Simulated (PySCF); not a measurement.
Constitutional and geometric isomers with formula CH5BSi. Gas-phase values, no solvent. One relaxed conformer stands for each flexible species; it need not be the lowest. Strings in code marks are SMILES.

The LUMO from two functionals at the same geometries (B3LYP-D3(BJ)/def2-TZVP), both in PySCF: PBE-D3(BJ)/def2-TZVP and B3LYP-D3(BJ)/def2-TZVP. B3LYP has the VWN-RPA correlation part, as in Gaussian. 

```
species             PBE-D3(BJ)/def2-TZVP (eV)
------------------  -------------------------
`BC=[SiH2]`                             -3.21
`B1C[SiH2]1`                            -2.36
`B[SiH]=C`                              -3.83
`CB=[SiH2]`                             -3.12
`B(/[H])=C/[SiH3]`                      -2.40
`C=B[SiH3]`                             -2.90
```

### Question
What does B3LYP-D3(BJ)/def2-TZVP give for each?

### Answer

- `BC=[SiH2]`: -2.52
- `B1C[SiH2]1`: -1.62
- `B[SiH]=C`: -3.13
- `CB=[SiH2]`: -2.34
- `B(/[H])=C/[SiH3]`: -1.64
- `C=B[SiH3]`: -2.13
Over these rows, drawn at random from the members with no instability flagged (it was tested for open shells, ions and some series alone), PBE minus B3LYP-D3(BJ): mean -0.74 eV, from -0.78 eV to -0.68 eV.
